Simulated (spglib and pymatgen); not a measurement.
Simulated powder pattern, Co Kα, λ = 1.79026 Å (kinematic, ideal powder, no thermal factors, no anomalous dispersion; the 14 strongest lines at most, above 1 %, up to 2θ = 90°):

| 2θ (°) | I/Imax (%) |
|---|---|
| 45.30 | 42 |
| 45.48 | 100 |
| 49.62 | 88 |
| 49.84 | 36 |
| 51.83 | 36 |
| 52.09 | 32 |
| 52.25 | 33 |
| 59.54 | 16 |
| 60.99 | 12 |
| 61.23 | 11 |
| 61.37 | 11 |
| 62.11 | 32 |
| 85.08 | 12 |
| 85.41 | 11 |

Q: Pick the candidate that matches the pattern.
A. TiFeSi, Ima2 (No. 46), a = 6.9408 Å, b = 10.7469 Å, c = 6.2593 Å, α = β = γ = 90.00°
B. Ti2Cr4Si5, Ibam (No. 72), a = 7.3822 Å, b = 15.6864 Å, c = 4.7552 Å, α = β = γ = 90.00°
C. TiSiOs, Ima2 (No. 46), a = 7.0968 Å, b = 11.1722 Å, c = 6.4741 Å, α = β = γ = 90.00°
D. Ti6Si7Ni16, Fm-3m (No. 225), a = b = c = 11.0893 Å, α = β = γ = 90.00°

A: A, TiFeSi, Ima2 (No. 46), a = 6.9408 Å, b = 10.7469 Å, c = 6.2593 Å, α = β = γ = 90.00°

Other candidates: Ti2Cr4Si5, DFT-relaxed, Materials Project mp-1208248; Ti6Si7Ni16, DFT-relaxed, Materials Project mp-3337; TiSiOs, DFT-relaxed, Materials Project mp-1105654.

The structure is the DFT-relaxed one (GGA, GGA+U or r2SCAN) of Materials Project entry mp-8648. By spglib and pymatgen, symprec 0.01 Å.
